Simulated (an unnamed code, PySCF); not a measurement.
Molecule: C₂H₂Cl₂, net charge 0, singlet state. SMILES: C=C(Cl)Cl
Coordinates optimised at B3LYP-D3(BJ)/def2-TZVP (unnamed code):
```xyz
6

C     -1.7321    -0.0381     0.2072
C     -0.4194    -0.0092     0.0502
Cl     0.5580    -1.4386     0.0439
Cl     0.4690     1.4611    -0.1668
H     -2.3035     0.8781     0.2047
H     -2.2465    -0.9781     0.3396
```
Charge 0, spin multiplicity 1.
Unstable Hartree-Fock reference: C=C(Cl)Cl.

Wanted: enthalpy of formation at 298 K (from the atomisation energy, B3LYP-D3(BJ)/def2-TZVP harmonic zero-point and thermal terms from PySCF, and the atoms' enthalpies of formation in the G2/97 table; no spin-orbit terms, and no core term in the frozen-core levels), in kcal/mol. Correlated levels leave the core frozen unless marked. UHF or UKS for open shells. Spin-orbit coupling is left out. No relativistic terms. The coupled-cluster limit lacks core correlation, which all-electron functionals hold. CBS marks a two-point X^-3 extrapolation of the correlation energy; Hartree-Fock from the larger set.

Measured: 0.7 kcal/mol (CRC Handbook, as tabulated in the package chemicals); it holds spin-orbit and relativistic effects, which these rows lack, and core correlation, which the frozen-core levels lack. This is an older compilation, not checked against later work.

| level | program | enthalpy of formation at 298 K (kcal/mol) | error against measurement |
|---|---|---|---|
| r2SCAN-D3(BJ)/def2-TZVPD | unnamed code + dftd3 | -4.9 | -5.6 |
| r2SCAN-D4/def2-TZVPD | unnamed code + dftd4 | -4.7 | -5.4 |
| PBE0-D3(BJ)/def2-TZVP | unnamed code + dftd3 | -8.3 | -9.0 |
| PBE0/def2-QZVPP | unnamed code | -5.7 | -6.4 |
| TPSSh-D3(BJ)/def2-TZVPD | PySCF + dftd3 | -2.3 | -3.0 |
| r2SCAN0/def2-TZVPD | unnamed code | 8.0 | 7.3 |
| HSE06-D3(BJ)/def2-TZVPD | unnamed code + dftd3 | -8.6 | -9.3 |
| LC-wPBE-D4/def2-TZVPD | unnamed code + dftd4 | -0.4 | -1.1 |
| wB97M-V/def2-TZVPD | unnamed code | -1.9 | -2.6 |
| MP2/6-31G | unnamed code | 97.6 | 96.9 |
| RI-MP2/CBS(cc-pV(T+d)Z,cc-pV(Q+d)Z) | unnamed code | -16.6 | -17.3 |
| SCS-MP2/STO-3G | unnamed code | 30.7 | 30.0 |
| SCS-MP2/6-31G | unnamed code | 99.9 | 99.2 |
| SCS-MP2/cc-pV(Q+d)Z | unnamed code | -0.7 | -1.4 |
| CCSD(T)/CBS(cc-pV(T+d)Z,cc-pV(Q+d)Z) | unnamed code | 1.0 | 0.3 |
